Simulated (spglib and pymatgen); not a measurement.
# Ca(FeSb3)4: a form to analyse

An unreduced description of a crystal follows.

```
Ca(FeSb3)4
1.0
    0.00000     9.15901    -9.15901
    0.00000     9.15901     0.00000
    4.57950     4.57950    -4.57950
Ca Fe Sb
1 4 12
Direct
  0.58609   0.01770   0.23345
  0.58609   0.01770   0.73345
  0.08609   0.01770   0.73345
  0.08609   0.51770   0.73345
  0.58609   0.51770   0.73345
  0.76041   0.17826   0.56369
  0.09065   0.17826   0.90321
  0.25121   0.19202   0.23345
  0.25121   0.51314   0.23345
  0.92097   0.52226   0.23345
  0.42553   0.68282   0.55457
  0.41177   0.85714   0.90321
  0.92097   0.84338   0.23345
  0.42553   0.35258   0.55457
  0.74665   0.35258   0.91233
  0.74665   0.68282   0.91233
  0.08153   0.85714   0.56369
```

Task: What is the symmetry of this crystal? Give space group, standard cell and sites.

Result: Cubic, point group m-3, Pearson symbol cI34; the primitive cell holds 17 atoms. Sites, in one of the equivalent choices of origin:

Space group Im-3 (No. 204); a = b = c = 9.1590 Å, α = β = γ = 90.00°

```
atom  site  symmetry       x       y       z
----  ----  --------  ------  ------  ------
Ca      2a      m-3.  0.0000  0.0000  0.0000
Fe      8c      .-3.  0.2500  0.2500  0.2500
Sb     24g       m..  0.0000  0.1606  0.3349
```

Structure: Materials Project mp-13464, relaxed with DFT. Worked out with spglib and pymatgen to 0.01 Å.
